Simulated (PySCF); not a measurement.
Gas-phase reaction: 3 AlH + 3 H2O ⇌ Al(OH)3 + 2 AlH3

Computed with PySCF and rigid-rotor harmonic-oscillator thermochemistry at 1 bar. † marks an energy on the PBE0/def2-TZVP geometry and frequencies; other levels use their own. MP2 freezes the core. 6-31G* has spherical d functions here. All species are closed-shell singlets. B3LYP is the form with VWN-RPA correlation. Al(OH)3, AlH3: computed as isolated molecules; such fragments, hydroxides, amides, oligomers or adducts are transient or little studied in the gas. MP2 isn't extrapolated to the basis-set limit; its ΔH°(298 K) is -800.1 kJ in def2-SVP and -795.3 kJ in def2-TZVPP. The harmonic model lacks anharmonicity and excited electronic states, which grow with temperature; levels with a mode under 35 cm⁻¹ are left out.

```
level            ΔE electronic, kJ  ΔH°(298 K), kJ  ΔS°(298 K), J/K  ΔG°(1000 K), kJ
---------------  -----------------  --------------  ---------------  ---------------
B3LYP/6-31G*                  -757            -766             -410             -364
HF/6-31G*                     -737            -749             -414             -343
MP2/def2-SVP†                 -790            -800             -410             -398
MP2/def2-TZVPP†               -786            -795             -410             -394
PBE0/def2-QZVP†               -734            -743             -410             -342
PBE0/def2-SVP†                -763            -773             -410             -371
PBE0/def2-TZVP                -746            -755             -410             -354
```
ΔH° is lowest at MP2/def2-SVP† and highest at PBE0/def2-QZVP†. No reference value is set beside these.
